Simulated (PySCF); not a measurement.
Computed with PBE-D3(BJ)/def2-TZVP // PBE0-D3(BJ)/def2-TZVP (PySCF 2.14.0). Gas-phase values, no solvent. 

Reference species (SMILES): `[Br][Al][Br]` (neutral, multiplicity 2).

- dipole moment: 1.18 D

Changed species: `[Al]([NH2])[NH2]` (radical fragment; the reference has radical fragment).

**Question.** Give the shifts of the dipole moment.

**Answer.** the dipole moment drops by 0.26 D, to 0.92 D.
